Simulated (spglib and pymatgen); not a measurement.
Space group I4/mcm (No. 140); a = 6.8358 Å, b = 6.8358 Å, c = 11.2626 Å, α = 90.00°, β = 90.00°, γ = 90.00°

```
atom  site  symmetry       x       y       z
----  ----  --------  ------  ------  ------
Sr      8h      m.2m  0.1687  0.3313  0.0000
Sr      4a       422  0.0000  0.0000  0.2500
Al      4b      -42m  0.0000  0.5000  0.2500
O      16l       ..m  0.3578  0.1422  0.1481
F       4c     4/m..  0.0000  0.0000  0.0000
```

### Question
Decompose the zone-centre vibrations into irreducible representations and say which are IR or Raman active.

### Answer
Point group 4/mmm, 18 atoms in the primitive cell, 54 modes. Γ = 3A1g + 3A2g + 2B1g + 4B2g + 6Eg + 2A1u + 6A2u + 3B1u + B2u + 9Eu. Acoustic: A2u + Eu. IR active: 5A2u + 8Eu. Raman active: 3A1g + 2B1g + 4B2g + 6Eg. Silent: 3A2g + 2A1u + 3B1u + B2u. (Labels as in phonopy's character tables, standard setting.)

Coordinates from mp-15736 of the Materials Project (computed, not measured). By spglib and pymatgen, symprec 0.01 Å.
